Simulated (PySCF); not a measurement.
Gas-phase reaction: GaH3 + Cl2 + 2 GaCl2 ⇌ 3 GaHCl2

Computed with PySCF (xtb for GFN2) and rigid-rotor harmonic-oscillator thermochemistry at 1 bar. † marks an energy on the PBE0/def2-TZVP geometry and frequencies; other levels use their own. MP2 and CCSD(T) freeze the core. 6-31G* has spherical d functions here. Open shells (unrestricted): GaCl2 (multiplicity 2); the rest are closed-shell singlets. GFN2 has no spin-polarisation term. Ga: all electrons, no relativistic terms. GaH3, GaCl2, GaHCl2: computed as isolated molecules; such fragments, hydroxides, amides, oligomers or adducts are transient or little studied in the gas. MP2 isn't extrapolated to the basis-set limit; its ΔH°(298 K) is -683.9 kJ in def2-SVP and -663.5 kJ in def2-TZVPP. CCSD(T) isn't extrapolated to the basis-set limit; its ΔH°(298 K) is -659.5 kJ in def2-SVP and -641.5 kJ in def2-TZVPP. The harmonic model lacks anharmonicity and excited electronic states, which grow with temperature; levels with a mode under 35 cm⁻¹ are left out. Soft modes under 120 cm⁻¹ make the harmonic entropy rough for GaCl2.

```csv
level,"ΔE electronic, kJ","ΔH°(298 K), kJ","ΔS°(298 K), J/K","ΔG°(800 K), kJ"
BLYP/def2-TZVP†,-554,-547,-146,-433
CCSD(T)/def2-SVP†,-666,-660,-146,-546
CCSD(T)/def2-TZVPP†,-648,-641,-146,-528
GFN2-xTB,-598,-592,-149,-476
HF/6-31G*,-604,-596,-146,-482
HF/def2-TZVP†,-597,-590,-146,-476
MP2/def2-SVP†,-690,-684,-146,-570
MP2/def2-TZVPP†,-670,-664,-146,-550
LDA/def2-TZVP†,-633,-626,-146,-512
```
ΔH° is lowest at MP2/def2-SVP† and highest at BLYP/def2-TZVP†. No reference value is set beside these.
